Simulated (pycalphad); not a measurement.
All values are pycalphad results on the COST 507 light-alloy database (1999) (1 atm), not direct measurements. These are 1990s assessments: newer ones move some temperatures and phases. Amounts are mole fractions of atoms.

### Question
Give the equilibrium state of Cu-4.7Mg-88Al (at.%) at 650 K.

### Answer
fcc, fraction 0.755, with 1.2 Mg, 98.2 Al at.%; SPHASE, fraction 0.150, with 25.0 Mg, 50.0 Al at.%; ALCU_THETA, fraction 0.094, with no Mg, 67.1 Al at.%.

### Question
Give the equilibrium state of Cu-4.7Mg-88Al (at.%) at 850 K.

### Answer
liquid, fraction 0.742, with 5.8 Mg, 84.7 Al at.%; fcc, fraction 0.258, with 1.6 Mg, 97.3 Al at.%.

Database names, with the compositions (at.%) that they take in these runs: SPHASE: Al 50 Cu 25 Mg 25; ALCU_THETA: Al 67 Cu 32. An entry "none" or "no" means that the model of the phase leaves that element out.
